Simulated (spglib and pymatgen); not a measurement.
## NbNiB₂ structure problem

The cell below is in an arbitrary setting: basis, origin, orientation and order of atoms are not standard.

```
CELL_PARAMETERS angstrom
      1.40147    -2.58618    -1.06645
      7.05951     4.12758    -0.73232
      1.48254    -1.53116     5.66143
ATOMIC_POSITIONS crystal
  B  0.52608 0.76563 0.96447
  B  0.02608 0.26563 0.98199
  B  0.52608 0.52172 0.39414
  B  0.52608 0.11189 0.46447
  B  0.02608 0.85580 0.05232
  B  0.02608 0.02172 0.55232
  B  0.52608 0.35580 0.89414
  B  0.02608 0.61189 0.48199
  Nb 0.52608 0.82146 0.35545
  Nb 0.52608 0.05606 0.85545
  Nb 0.02608 0.32146 0.59101
  Nb 0.02608 0.55606 0.09101
  Ni 0.52608 0.30390 0.22221
  Ni 0.52608 0.57362 0.72221
  Ni 0.02608 0.80390 0.72425
  Ni 0.02608 0.07362 0.22425
```

Problem. Determine the space group and list the independent atoms.

Solution. Orthorhombic, point group mmm, Pearson symbol oP16; the primitive cell holds 16 atoms. Sites, in one of the equivalent choices of origin:

Space group Pnma (No. 62); a = 6.0493 Å, b = 3.1289 Å, c = 8.2104 Å, α = 90.00°, β = 90.00°, γ = 90.00°

| atom | site | symmetry | x | y | z |
|---|---|---|---|---|---|
| Nb | 4c | .m. | 0.1322 | 0.2500 | 0.8673 |
| Ni | 4c | .m. | 0.4990 | 0.2500 | 0.1151 |
| B | 4c | .m. | 0.2412 | 0.2500 | 0.5769 |
| B | 4c | .m. | 0.1709 | 0.2500 | 0.1670 |

The structure is the DFT-relaxed one (GGA, GGA+U or r2SCAN) of Materials Project entry mp-1188857. (spglib and pymatgen; tolerance 0.01 Å.)
